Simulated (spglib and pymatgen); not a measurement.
Space group I4/mmm (No. 139); a = 3.5123 Å, b = 3.5123 Å, c = 10.4341 Å, α = 90.00°, β = 90.00°, γ = 90.00°

```json
[
 {"atom": "Er", "site": "2a", "symmetry": "4/mmm", "x": "0.0000", "y": "0.0000", "z": "0.0000"},
 {"atom": "Ni", "site": "4d", "symmetry": "-4m2", "x": "0.0000", "y": "0.5000", "z": "0.2500"},
 {"atom": "B", "site": "4e", "symmetry": "4mm", "x": "0.0000", "y": "0.0000", "z": "0.3572"},
 {"atom": "C", "site": "2b", "symmetry": "4/mmm", "x": "0.0000", "y": "0.0000", "z": "0.5000"}
]
```

The cell is strained by +2 % along [110]; perpendicular directions and fractional coordinates are kept.

Question: What space group results, and how do the sites split?

Answer: Orthorhombic, point group mmm (order 8, from 16), Pearson symbol oF24. Geometry alone; nothing is said of energy. Sites in one of the equivalent settings:

Space group Fmmm (No. 69); a = 4.967 Å, b = 5.066 Å, c = 10.434 Å, α = 90.00°, β = 90.00°, γ = 90.00°

```json
[
 {"atom": "Er", "site": "4a", "symmetry": "mmm", "x": "0.0000", "y": "0.0000", "z": "0.0000"},
 {"atom": "Ni", "site": "8f", "symmetry": "222", "x": "0.2500", "y": "0.2500", "z": "0.2500"},
 {"atom": "B", "site": "8i", "symmetry": "mm2", "x": "0.0000", "y": "0.0000", "z": "0.3572"},
 {"atom": "C", "site": "4b", "symmetry": "mmm", "x": "0.5000", "y": "0.5000", "z": "0.5000"}
]
```

Coordinates from mp-6098 of the Materials Project (computed, not measured). By spglib and pymatgen, symprec 0.01 Å.
